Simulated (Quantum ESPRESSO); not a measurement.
Field gradients of Cs2KScCl6 from the PAW reconstruction of the field gradient on a scalar-relativistic PBE ground state (a modified build of Quantum ESPRESSO, JTH datasets), 25 Ha, k-mesh 4×4×4 through Γ:

```yaml
crystal:
  lattice:
    - [0.00000, 5.54225, 5.54225]
    - [5.54225, 0.00000, 5.54225]
    - [5.54225, 5.54225, 0.00000]
  atoms:
    - { symbol: K, position: [0.50000, 0.50000, 0.50000] }
    - { symbol: Cs, position: [0.75000, 0.75000, 0.75000] }
    - { symbol: Cs, position: [0.25000, 0.25000, 0.25000] }
    - { symbol: Sc, position: [0.00000, 0.00000, 0.00000] }
    - { symbol: Cl, position: [0.77409, 0.22591, 0.22591] }
    - { symbol: Cl, position: [0.22591, 0.77409, 0.77409] }
    - { symbol: Cl, position: [0.22591, 0.77409, 0.22591] }
    - { symbol: Cl, position: [0.77409, 0.22591, 0.77409] }
    - { symbol: Cl, position: [0.22591, 0.22591, 0.77409] }
    - { symbol: Cl, position: [0.77409, 0.77409, 0.22591] }
```
The geometry is a computed Materials Project entry, not a measured one. It is Cs2KScCl6 in Fm-3m; whether this form has been observed was not checked. Stability against distortions was not tested. The run has no spin polarisation.

Vzz is the sum of three terms, each taken along its main axis: the smooth valence density, the ions (nucleus and frozen core) with the augmentation charges of all other spheres, and the all-electron minus smooth density in the atom's own sphere. The split hangs on the datasets.  Cores are frozen. Against all-electron runs on small test molecules, this scheme's |Vzz| missed by −3 to −9 % on Cl.

```
site                          smooth valence density  ions and other spheres  own sphere  Vzz (a.u.)
----------------------------  ----------------------  ----------------------  ----------  ----------
Cl (atoms 5, 6, 7, 8, 9, 10)                  -0.183                   0.214  (withheld)  (withheld)
```

Some entries are withheld; supply them.


- Cl (atoms 5, 6, 7, 8, 9, 10), own sphere: 0.497
- Cl (atoms 5, 6, 7, 8, 9, 10), Vzz (a.u.): 0.528
